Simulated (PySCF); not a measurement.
Gas-phase reaction: 2 C3H4 (allene) + 4 F2 → 3 CH2CF2 + 2 HF

Computed with PySCF and rigid-rotor harmonic-oscillator thermochemistry at 1 bar. † marks an energy on the PBE0/def2-TZVP geometry and frequencies; other levels use their own. MP2 freezes the core. 6-31G* has spherical d functions here. All species are closed-shell singlets. MP2 isn't extrapolated to the basis-set limit; its ΔH°(298 K) is -2056.5 kJ in def2-SVP and -2075.2 kJ in def2-TZVPP. The harmonic model lacks anharmonicity and excited electronic states, which grow with temperature; levels with a mode under 35 cm⁻¹ are left out.

ΔH° and ΔS° at 298 K: BLYP/def2-TZVP† -1820 kJ, -152 J/K; HF/6-31G* -2079 kJ, -152 J/K; MP2/def2-TZVPP† -2075 kJ, -152 J/K; PBE/def2-SVP -1899 kJ, -152 J/K; PBE/def2-TZVP† -1879 kJ, -152 J/K.

Q: With the heat capacities included, give log10 K (1 bar) at 1200, 1400, 1600, 1800, 2000 K from BLYP/def2-TZVP†, HF/6-31G*, MP2/def2-TZVPP†, PBE/def2-SVP, PBE/def2-TZVP†.

A: 
```json
[
 {"T (K)": "1200", "BLYP/def2-TZVP†": "71.4", "HF/6-31G*": "82.7", "MP2/def2-TZVPP†": "82.5", "PBE/def2-SVP": "74.7", "PBE/def2-TZVP†": "74.0"},
 {"T (K)": "1400", "BLYP/def2-TZVP†": "60.1", "HF/6-31G*": "69.8", "MP2/def2-TZVPP†": "69.6", "PBE/def2-SVP": "63.0", "PBE/def2-TZVP†": "62.3"},
 {"T (K)": "1600", "BLYP/def2-TZVP†": "51.7", "HF/6-31G*": "60.1", "MP2/def2-TZVPP†": "60.0", "PBE/def2-SVP": "54.1", "PBE/def2-TZVP†": "53.6"},
 {"T (K)": "1800", "BLYP/def2-TZVP†": "45.1", "HF/6-31G*": "52.6", "MP2/def2-TZVPP†": "52.5", "PBE/def2-SVP": "47.3", "PBE/def2-TZVP†": "46.8"},
 {"T (K)": "2000", "BLYP/def2-TZVP†": "39.8", "HF/6-31G*": "46.6", "MP2/def2-TZVPP†": "46.5", "PBE/def2-SVP": "41.8", "PBE/def2-TZVP†": "41.4"}
]
```
